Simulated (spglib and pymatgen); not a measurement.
SrCdAs₂O₇ structure problem

```cif
data_As4Cd2O14Sr2
_chemical_formula_sum 'Sr2 Cd2 As4 O14'
_space_group_name_H-M_alt 'P-1'
_space_group_IT_number 2
_space_group_name_Hall '-P 1'
_cell_length_a 5.89848
_cell_length_b 7.28390
_cell_length_c 7.62675
_cell_angle_alpha 101.166
_cell_angle_beta 90.365
_cell_angle_gamma 98.717
loop_
_atom_site_label
_atom_site_type_symbol
_atom_site_symmetry_multiplicity
_atom_site_Wyckoff_symbol
_atom_site_fract_x
_atom_site_fract_y
_atom_site_fract_z
_atom_site_occupancy
Sr1 Sr 2 i 0.30970 0.72530 0.06430 1
Cd1 Cd 2 i 0.68450 0.16770 0.39920 1
As1 As 2 i 0.18270 0.22120 0.17940 1
As2 As 2 i 0.20760 0.33090 0.61380 1
O1 O 2 i 0.06550 0.77480 0.35880 1
O2 O 2 i 0.23240 0.36550 0.02980 1
O3 O 2 i 0.21300 0.38150 0.39250 1
O4 O 2 i 0.39420 0.08300 0.17660 1
O5 O 2 i 0.41160 0.18450 0.62440 1
O6 O 2 i 0.71400 0.44630 0.26790 1
O7 O 2 i 0.90840 0.10300 0.16030 1
```

**Question.** Treat the ions as point charges Sr +2, Cd +2, As +5, O -2: what are the Madelung potentials and the lattice sum per formula unit?

**Answer.** Ewald energy -489.46 eV per SrCdAs2O7 (-47226 kJ/mol). Potentials: Sr (2i) -21.76 V, Cd (2i) -22.48 V, As (2i at 0.183, 0.221, 0.179) -52.86 V, As (2i at 0.208, 0.331, 0.614) -51.77 V, O (2i at 0.066, 0.775, 0.359) 26.17 V, O (2i at 0.232, 0.366, 0.030) 24.72 V, O (2i at 0.213, 0.381, 0.392) 32.77 V, O (2i at 0.394, 0.083, 0.177) 23.90 V, O (2i at 0.412, 0.184, 0.624) 25.15 V, O (2i at 0.714, 0.446, 0.268) 25.80 V, O (2i at 0.908, 0.103, 0.160) 25.14 V (zero of potential: the cell average). This is the point-charge term alone, without repulsion, polarisation or covalency.

Structure: Materials Project mp-1190367, relaxed with DFT. Analysis: spglib and pymatgen, 0.01 Å.
